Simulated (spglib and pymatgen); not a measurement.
Simulated powder pattern, Cu Kα, λ = 1.54184 Å (kinematic, ideal powder, no thermal factors, no anomalous dispersion; the 14 strongest lines at most, above 1 %, up to 2θ = 90°):

```tsv
2θ (°)	I/Imax (%)
11.31	39
26.22	22
34.32	11
37.36	21
37.48	17
39.16	14
43.59	30
44.13	20
44.18	100
46.42	30
47.74	19
72.13	21
79.67	19
84.49	9.9
```

Problem. Pick the candidate that matches the pattern.
A) CaMgNi4, F-43m (No. 216), a = b = c = 6.9441 Å, α = β = γ = 90.00°
B) Ce2MgNi2, P4/mbm (No. 127), a = b = 7.5753 Å, c = 3.5407 Å, α = β = γ = 90.00°
C) LaMgNi4, F-43m (No. 216), a = b = c = 7.0734 Å, α = β = γ = 90.00°
D) CeMg2Ni9, R-3m, hexagonal axes (No. 166), a = b = 4.8138 Å, c = 23.4751 Å, α = β = 90.00°, γ = 120.00°

Solution. D, CeMg2Ni9, R-3m, hexagonal axes (No. 166), a = b = 4.8138 Å, c = 23.4751 Å, α = β = 90.00°, γ = 120.00°

Other candidates: CaMgNi4, DFT-relaxed, Materials Project mp-13434; Ce2MgNi2, DFT-relaxed, Materials Project mp-19910; LaMgNi4, DFT-relaxed, Materials Project mp-3289.

The structure is the DFT-relaxed one (GGA, GGA+U or r2SCAN) of Materials Project entry mp-13505. (spglib and pymatgen; tolerance 0.01 Å.)
